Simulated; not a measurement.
DFT, PBE, plane waves, the program's default PAW files, spin-polarised: Fe(100) slab of 8 layers, 1x1, S adatom, atoms displaced (Fe8S), unrelaxed, 9 atoms, spin-polarised from a ferromagnetic start (3 μB on Fe). Basis and mesh were picked for this test and aren't claimed converged.

```json
{
  "cell": "2.87, 2.87, 21.63 Å; 90, 90, 90°",
  "distance_to_the_nearest_atom": "2.02 to 2.45 Å",
  "task": "single point",
  "k mesh": "8×8×1",
  "hamiltonian.xc": "pbe",
  "kind_of_files": "paw",
  "scf.occupations.method": "gaussian",
  "scf.occupations.width": "0.2 eV",
  "output.forces": "true",
  "magnetization.spin_polarized": "true",
  "binding of workers (--pin)": "off",
  "k-point pools (--kpoint-pools)": "1",
  "memory maximum (--max-ram)": "8GiB",
  "accuracy": "medium (default)",
  "basis.precision": "auto (default)",
  "basis.xc_grid": "2 (default)",
  "scf.eigensolver.kind": "auto (default)",
  "scf.convergence.dr2_threshold": "1e-07 (default)",
  "scf.lower_state_search": "light (default)",
  "k-points after symmetry (for each spin)": "34",
  "bands_at_the_start": "95",
  "electrons": "134",
  "plane waves at Γ": "3461",
  "cutoff (eV)": "420",
  "FFT grid": "20×20×150",
  "symmetry_operations": "1"
}
```

Settings of this run: scf.mixing.algorithm = anderson, scf.mixing.preconditioner = auto, scf.mixing.ndim = 1; 4 threads.

```tsv
iteration	dr2 (eV)	Hψ
1	4.51e1	29695
2	6.96e0	11876
3	1.49e0	8359
4	2.75e-1	7562
5	5.90e-2	9699
6	3.61e-2	9503
7	3.22e-2	8892
8	2.58e-2	7687
9	1.88e-2	6635
10	1.18e-2	6767
11	7.06e-3	6775
12	4.08e-3	7154
13	2.32e-3	7130
14	1.29e-3	7493
…	…	…
20	3.88e-5	6998
21	2.22e-5	7144
22	1.27e-5	7144
23	7.28e-6	7303
24	4.26e-6	7208
25	2.47e-6	7220
26	1.45e-6	6950
27	8.45e-7	7141
…	…	…
31	1.05e-7	7108
32	6.24e-8	7569
33	3.76e-8	7914
34	2.27e-8	8170
35	1.38e-8	8455
36	8.35e-9	8635
37	5.09e-9	8559
38	9.98e-8	16365
```

It converged after 38 SCF iterations (all cycles of the run, searches included).

Question: Which change of one setting makes this cycle converge in far fewer steps?

Answer: One answer among several that fit: scf.mixing.ndim = not set (16 SCF iterations (all cycles of the run, searches included)) or scf.mixing.ndim = 4 (19 SCF iterations (all cycles of the run, searches included)), all else kept. The first change moves the result by: energy under 0.001 meV/atom, forces (largest component) 0.12 meV/Å, magnetization under 0.001 μB/atom, absolute magnetization under 0.001 μB/atom. Counts are of single runs.

Keys are those of the program.
